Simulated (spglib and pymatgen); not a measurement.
**Al2Pd structure problem**

Space group Fm-3m (No. 225); a = b = c = 5.8991 Å, α = β = γ = 90.00°

```json
[
 {"atom": "Al", "site": "8c", "symmetry": "-43m", "x": "0.2500", "y": "0.2500", "z": "0.2500"},
 {"atom": "Pd", "site": "4a", "symmetry": "m-3m", "x": "0.0000", "y": "0.0000", "z": "0.0000"}
]
```

Q: Compute the powder pattern for neutron radiation (λ = 1.5401 Å).

A: Simulated powder pattern, neutron, λ = 1.5401 Å (kinematic, ideal powder, no thermal factors, coherent scattering alone; the 30 strongest lines at most, above 1 %, up to 2θ = 90°):

```
2θ (°)  I/Imax (%)          hkl
------  ----------  -----------
26.13           36        (111)
43.33          100        (220)
51.31           32        (311)
62.95           27        (400)
69.36           20        (331)
79.51           81        (422)
85.42           21  (511)+(333)
```

Coordinates from mp-16522 of the Materials Project (computed, not measured). Analysis: spglib and pymatgen, 0.01 Å.
